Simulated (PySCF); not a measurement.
A series of substituents X on one scaffold: SiH2Cl-X. All species are isolated molecules in the gas phase. One relaxed conformer stands for each flexible species; it need not be the lowest. Strings in code marks are SMILES.

These are PySCF with PBE0-D4/def2-TZVP values and carry that method's errors. All candidates: neutral, multiplicity 1. Excitations are Tamm–Dancoff values on a coarser integration grid. The basis has no diffuse functions, so Rydberg states are missing or too high.

```
Item                    Value
-------------------  --------
HOMO–LUMO gap         8.58 eV
HOMO                 -8.17 eV
T1 excitation (TDA)   6.83 eV
```

Task: Name which member has these values.
(A) `C[S@@](=O)[SiH2]Cl` (O–S–Si–Cl torsion 174°)
(B) `O[SiH2]Cl` (H–O–Si–Cl torsion 61°)
(C) `OC[SiH2]Cl` (H–O–C–Si torsion -176°, O–C–Si–Cl torsion 67°)
(D) `CC(C)[SiH2]Cl` (C–C–Si–Cl torsion 177°)

Result: D, `CC(C)[SiH2]Cl` (C–C–Si–Cl torsion 177°). The others give `OC[SiH2]Cl` (H–O–C–Si torsion -176°, O–C–Si–Cl torsion 67°): 8.67 eV, -8.30 eV, 6.67 eV; `C[S@@](=O)[SiH2]Cl` (O–S–Si–Cl torsion 174°): 6.10 eV, -6.78 eV, 3.97 eV; `O[SiH2]Cl` (H–O–Si–Cl torsion 61°): 9.06 eV, -8.88 eV, 7.24 eV
